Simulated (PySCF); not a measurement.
Gas-phase reaction: CH3Si(OH)3 + 4 C3H8O (1-propanol) → H3SiOCH3 + 5 C2H5OH + CH2CO (ketene)

Computed with PySCF and rigid-rotor harmonic-oscillator thermochemistry at 1 bar. S°(298 K) at PBE0/def2-TZVP differs from the NASA 1993 table for C3H8O (1-propanol) (-22 J/mol/K), C2H5OH (-11 J/mol/K); whether the harmonic model or the table's entry is off was not settled. † marks an energy on the PBE0/def2-TZVP geometry and frequencies; other levels use their own. MP2 and CCSD(T) freeze the core. All species are closed-shell singlets. No R ln 2 is added for the mirror-image form of CH3Si(OH)3, C3H8O (1-propanol), C2H5OH. CH3Si(OH)3: computed as isolated molecules; such fragments, hydroxides, amides, oligomers or adducts are transient or little studied in the gas. MP2 isn't extrapolated to the basis-set limit; its ΔH°(298 K) is 571.8 kJ in def2-SVP and 621.9 kJ in def2-TZVPP. CCSD(T) isn't extrapolated to the basis-set limit. The harmonic model lacks anharmonicity and excited electronic states, which grow with temperature; levels with a mode under 35 cm⁻¹ are left out. Internal rotation in CH3Si(OH)3, C3H8O (1-propanol), H3SiOCH3, C2H5OH is treated as a harmonic vibration of one conformer, which makes the entropy rough.

ΔH° and ΔS° at 298 K: CCSD(T)/def2-SVP† 541 kJ, 334 J/K; HF/def2-TZVP† 524 kJ, 334 J/K; MP2/def2-TZVPP† 622 kJ, 334 J/K; PBE/def2-SVP 511 kJ, 328 J/K; PBE0/def2-TZVP 572 kJ, 334 J/K.

Question: With the heat capacities included, give log10 K (1 bar) at 1000, 1600, 1800, 2000, 2500 K from CCSD(T)/def2-SVP†, HF/def2-TZVP†, MP2/def2-TZVPP†, PBE/def2-SVP, PBE0/def2-TZVP.

Answer: 
| T (K) | CCSD(T)/def2-SVP† | HF/def2-TZVP† | MP2/def2-TZVPP† | PBE/def2-SVP | PBE0/def2-TZVP |
|---|---|---|---|---|---|
| 1000 | -11.4 | -10.5 | -15.6 | -10.2 | -13.0 |
| 1600 | -1.3 | -0.7 | -3.9 | -0.6 | -2.3 |
| 1800 | 0.6 | 1.1 | -1.8 | 1.1 | -0.3 |
| 2000 | 2.0 | 2.5 | -0.1 | 2.5 | 1.2 |
| 2500 | 4.6 | 4.9 | 2.9 | 4.9 | 3.9 |
